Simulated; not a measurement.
Job for the program: R-BLYP/def2-TZVPP on C2H6AlF (SMILES C[CH2][AlH][F]), a point of a torsion scan.

Input for the program:
```yaml
crystal:
  periodic: [false, false, false]
  atoms:
    - {symbol: C, position_ang: [-0.98821517, 0.63682615, -0.32207814]}
    - {symbol: C, position_ang: [-0.32853128, -0.56901735, 0.36512411]}
    - {symbol: Al, position_ang: [-1.78655696, -1.61865945, 1.23646621]}
    - {symbol: F, position_ang: [-1.61578095, -2.92106746, 2.23451745]}
    - {symbol: H, position_ang: [-1.19961757, 1.42028713, 0.40323508]}
    - {symbol: H, position_ang: [-1.93448983, 0.34926327, -0.78337734]}
    - {symbol: H, position_ang: [-0.34638512, 1.05837561, -1.09516110]}
    - {symbol: H, position_ang: [0.46978947, -0.22888789, 1.03612207]}
    - {symbol: H, position_ang: [0.18412341, -1.17857010, -0.39367831]}
    - {symbol: H, position_ang: [-3.25144406, -1.25114249, 0.98861342]}
basis:
  gaussian:
    orbitals: def2-TZVPP
hamiltonian:
  xc: {name: BLYP}
scf: {lower_state_search: off}
```

The head of its log:

```
WARN dft: RAYON_NUM_THREADS=1 ignored (pool sized by the plan → 1); use --threads N
Functional definition: BLYP
these checks for a lower state are left out or cut short: stability, starts, cluster_reference, orbital_swaps, neighbouring_geometries, increment
integrals: 0.12 GiB planned
1139 factors; their error is unknown
mean field: 0.90 GiB planned
mean field evaluation 1: about -11471.7636 eV, gradient 8.8e1 eV
mean field evaluation 2: about -11418.5900 eV, gradient 1.7e2 eV
```

Give the final energy of this run.

-422.1940 hartree.
